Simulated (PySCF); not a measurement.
Gas-phase reaction: 2 (CH3)2Si + i-Si4H10 + C2H2 (acetylene) = 6 CH3SiH

Computed with PySCF and rigid-rotor harmonic-oscillator thermochemistry at 1 bar. † marks an energy on the PBE0/def2-TZVP geometry and frequencies; other levels use their own. All species are closed-shell singlets. (CH3)2Si, CH3SiH: computed as isolated molecules; such fragments, hydroxides, amides, oligomers or adducts are transient or little studied in the gas.

ωB97M-V/def2-TZVP† gives ΔH°(298 K) = 552 kJ.

### Question
What do M06-2X/def2-TZVP†, PBE0/def2-SVP†, PBE0/def2-TZVP give?

### Answer
M06-2X/def2-TZVP†: 558 kJ; PBE0/def2-SVP†: 590 kJ; PBE0/def2-TZVP: 597 kJ. For scale, ΔH°(298 K) is 552 kJ at this level, 612 kJ at ωB97X-V/def2-TZVP†, and runs from 506 to 643 kJ over the 17 levels computed.
